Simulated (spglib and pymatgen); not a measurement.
Space group Cmce (No. 64); a = 13.276 Å, b = 7.873 Å, c = 7.869 Å, α = β = γ = 90.00°

```json
[
 {"atom": "Rb", "site": "8d", "symmetry": "2..", "x": "0.2958", "y": "0.0000", "z": "0.0000"},
 {"atom": "Hf", "site": "8f", "symmetry": "m..", "x": "0.0000", "y": "0.3377", "z": "0.3383"},
 {"atom": "F", "site": "8d", "symmetry": "2..", "x": "0.0877", "y": "0.0000", "z": "0.0000"},
 {"atom": "F", "site": "8f", "symmetry": "m..", "x": "0.0000", "y": "0.2902", "z": "0.0642"},
 {"atom": "F", "site": "16g", "symmetry": "1", "x": "0.1442", "y": "0.2857", "z": "0.2892"},
 {"atom": "F", "site": "8f", "symmetry": "m..", "x": "0.0000", "y": "0.0629", "z": "0.2905"}
]
```

With the formal charges Rb +1, Hf +4, F -1, give the electrostatic site potentials and the Ewald energy per formula unit.

Ewald energy -110.35 eV per RbHfF5 (-10647 kJ/mol). Potentials: Rb (8d) -10.63 V, Hf (8f) -36.70 V, F (8d) 13.46 V, F (8f at 0.000, 0.290, 0.064) 14.09 V, F (16g) 10.82 V, F (8f at 0.000, 0.063, 0.291) 14.05 V (zero of potential: the cell average). This is the point-charge term alone, without repulsion, polarisation or covalency.

The structure is the DFT-relaxed one (GGA, GGA+U or r2SCAN) of Materials Project entry mp-30320. (spglib and pymatgen; tolerance 0.01 Å.)
